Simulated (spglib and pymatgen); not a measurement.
## AlCo3C: a form to analyse

Space group Pm-3m (No. 221); a = b = c = 3.723 Å, α = β = γ = 90.00°

| atom | site | symmetry | x | y | z |
|---|---|---|---|---|---|
| Al | 1a | m-3m | 0.0000 | 0.0000 | 0.0000 |
| Co | 3c | 4/mm.m | 0.0000 | 0.5000 | 0.5000 |
| C | 1b | m-3m | 0.5000 | 0.5000 | 0.5000 |

Task: Which reflections appear in the electron diffraction pattern down [001]?

Result: one of each Friedel pair, out to 0.97 1/Å (kinematic intensities, thin crystal, no double diffraction; above 0.5 % of the strongest):

```
hkl     g (1/Å)  d (Å)  I (%)
------  -------  -----  -----
100       0.269  3.723    8.3
010       0.269  3.723    8.3
200       0.537  1.861    100
020       0.537  1.861    100
210       0.601  1.665    3.5
2 -1 0    0.601  1.665    3.5
120       0.601  1.665    3.5
1 -2 0    0.601  1.665    3.5
220       0.760  1.316     48
2 -2 0    0.760  1.316     48
300       0.806  1.241    1.9
030       0.806  1.241    1.9
320       0.968  1.033    1.2
3 -2 0    0.968  1.033    1.2
230       0.968  1.033    1.2
2 -3 0    0.968  1.033    1.2
```

Coordinates from mp-10037 of the Materials Project (computed, not measured). Worked out with spglib and pymatgen to 0.01 Å.
